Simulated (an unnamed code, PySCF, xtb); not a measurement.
Process, species as SMILES: Cl/C=C\Cl → C=C(Cl)Cl
Structures are relaxed separately at B3LYP-D3(BJ)/def2-TZVP in the unnamed code. Unstable Hartree-Fock reference: C=C(Cl)Cl.

Wanted: isomerisation energy (enthalpy at 298 K, with B3LYP-D3(BJ) rigid-rotor harmonic-oscillator terms from PySCF), in kcal/mol. Cores are frozen in the correlated levels unless marked. Spin-orbit coupling is left out. Non-relativistic. CBS(X,Y): correlation extrapolated as X^-3; Hartree-Fock from the larger set.

```
level                                        program  isomerisation energy (kcal/mol)  minus last row
------------------------------------  --------------  -------------------------------  --------------
GFN2-xTB                                         xtb                             -2.1            -3.0
BLYP-D3(BJ)/def2-TZVPD               unnamed + dftd3                              1.0             0.1
PBE0/6-31G*                                  unnamed                              1.8             0.9
PBE0/def2-TZVPD                              unnamed                              1.3             0.4
r2SCANh-D4/def2-TZVPD                unnamed + dftd4                              1.0             0.1
CAM-B3LYP-D3(BJ)/def2-TZVPD          unnamed + dftd3                              1.2             0.3
CAM-B3LYP-D4/def2-TZVPD              unnamed + dftd4                              1.2             0.3
CAM-B3LYP/def2-TZVPD                         unnamed                              1.3             0.4
SCS-MP2/STO-3G                               unnamed                              0.0            -0.9
CCSD(T)/CBS(cc-pV(T+d)Z,cc-pV(Q+d)Z)         unnamed                              0.9             0.0
```
